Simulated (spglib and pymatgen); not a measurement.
LaMgPd in P-62m

Space group P-62m (No. 189); a = 7.7587 Å, b = 7.7587 Å, c = 4.1451 Å, α = 90.00°, β = 90.00°, γ = 120.00°

```csv
atom,site,symmetry,x,y,z
La,3g,m2m,0.4177,0.4177,0.5000
Mg,3f,m2m,0.0000,0.2328,0.0000
Pd,2c,-6..,0.3333,0.6667,0.0000
Pd,1b,-62m,0.0000,0.0000,0.5000
```

Question: Decompose the zone-centre vibrations into irreducible representations and say which are IR or Raman active.

Answer: Point group -6m2, 9 atoms in the primitive cell, 27 modes. Γ = 2A1' + 2A2' + 7E' + A1'' + 4A2'' + 2E''. Acoustic: E' + A2''. IR active: 6E' + 3A2''. Raman active: 2A1' + 6E' + 2E''. Silent: 2A2' + A1''. (Labels as in phonopy's character tables, standard setting.)

Structure: Materials Project mp-1078841, relaxed with DFT. Worked out with spglib and pymatgen to 0.01 Å.
